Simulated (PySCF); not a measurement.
AlCl₂, charge +1. Atoms are numbered in the order given.

```xyz
3

Al     0.0000     0.0000     0.0000
Cl     0.0000     0.0000    -2.0021
Cl     0.0000     0.0000     2.0021
```
Charge +1, spin multiplicity 1.

The structure is a stationary point at TPSSh-D3(BJ)/def2-TZVP. The spin state was assumed, not searched. The isomer is the one that the SMILES or the coordinates give; other isomers of the formula were not compared.

These are r2SCAN/def2-TZVPD (PySCF) values and carry that method's errors.

The molecule is in vacuum.

Computed frontier levels, gap, dipole moment and polarisability:
```
Property                                                           Value
------------------------------------------------  ----------------------
highest occupied level                                         -14.82 eV
lowest empty level                                              -9.17 eV
orbital gap                                                      5.65 eV
dipole moment about the centre of nuclear charge                  0.00 D
mean static polarisability                          43.4 bohr³ (6.43 Å³)
polarisability, principal values                  34.4, 34.4, 61.4 bohr³
```
